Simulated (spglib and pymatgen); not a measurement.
**K(AsRu)₂ structure problem**

```cif
data_As4K2Ru4
_chemical_formula_sum 'K2 As4 Ru4'
_space_group_name_H-M_alt 'I4/mmm'
_space_group_IT_number 139
_space_group_name_Hall '-I 4 2'
_cell_length_a 4.08499
_cell_length_b 4.08499
_cell_length_c 12.92019
_cell_angle_alpha 90.000
_cell_angle_beta 90.000
_cell_angle_gamma 90.000
loop_
_atom_site_label
_atom_site_type_symbol
_atom_site_symmetry_multiplicity
_atom_site_Wyckoff_symbol
_atom_site_fract_x
_atom_site_fract_y
_atom_site_fract_z
_atom_site_occupancy
K1 K 2 a 0.00000 0.00000 0.00000 1
As1 As 4 e 0.00000 0.00000 0.34943 1
Ru1 Ru 4 d 0.00000 0.50000 0.25000 1
```

Q: Which lines does a powder of this crystal give with neutron radiation (λ = 1.5401 Å)?

A: Simulated powder pattern, neutron, λ = 1.5401 Å (kinematic, ideal powder, no thermal factors, coherent scattering alone; the 30 strongest lines at most, above 1 %, up to 2θ = 90°):

| 2θ (°) | d (Å) | I/Imax (%) | hkl |
|---|---|---|---|
| 13.69 | 6.460 | 77 | (002) |
| 22.81 | 3.895 | 8.7 | (101) |
| 27.58 | 3.230 | 4.8 | (004) |
| 30.12 | 2.964 | 83 | (103) |
| 33.96 | 2.637 | 46 | (112) |
| 41.30 | 2.184 | 2.1 | (105) |
| 41.91 | 2.153 | 75 | (114)+(006) |
| 44.30 | 2.042 | 74 | (200) |
| 46.58 | 1.947 | 30 | (202) |
| 50.39 | 1.809 | 4.1 | (211) |
| 52.98 | 1.726 | 100 | (116)+(204) |
| 54.49 | 1.682 | 8.4 | (107) |
| 54.50 | 1.682 | 58 | (213) |
| 56.95 | 1.615 | 12 | (008) |
| 62.16 | 1.492 | 2.1 | (215) |
| 64.44 | 1.444 | 41 | (220) |
| 66.22 | 1.410 | 3.7 | (118) |
| 66.23 | 1.409 | 17 | (222) |
| 69.30 | 1.354 | 11 | (109) |
| 71.47 | 1.318 | 3.8 | (224) |
| 72.75 | 1.298 | 11 | (217) |
| 72.76 | 1.298 | 19 | (303) |
| 73.17 | 1.292 | 10.0 | (0 0 10) |
| 74.87 | 1.267 | 32 | (208) |
| 74.88 | 1.267 | 26 | (312) |
| 79.88 | 1.199 | 57 | (314)+(226) |
| 86.03 | 1.129 | 24 | (219)+(1 0 11) |
| 88.08 | 1.108 | 96 | (316) |
| 89.30 | 1.096 | 35 | (323)+(307) |
| 89.70 | 1.092 | 32 | (2 0 10) |

Structure: Materials Project mp-1206600, relaxed with DFT. Worked out with spglib and pymatgen to 0.01 Å.
